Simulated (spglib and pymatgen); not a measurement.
Gd3In in Pm-3m

Space group Pm-3m (No. 221); a = b = c = 4.8902 Å, α = β = γ = 90.00°

| atom | site | symmetry | x | y | z |
|---|---|---|---|---|---|
| Gd | 3c | 4/mm.m | 0.0000 | 0.5000 | 0.5000 |
| In | 1a | m-3m | 0.0000 | 0.0000 | 0.0000 |

Problem. Expand the sites to the full conventional cell.

Solution. 4 atoms, in fractional coordinates:

```csv
atom,x,y,z
Gd,0.0000,0.5000,0.5000
Gd,0.5000,0.0000,0.5000
Gd,0.5000,0.5000,0.0000
In,0.0000,0.0000,0.0000
```

The structure is the DFT-relaxed one (GGA, GGA+U or r2SCAN) of Materials Project entry mp-1184479. By spglib and pymatgen, symprec 0.01 Å.
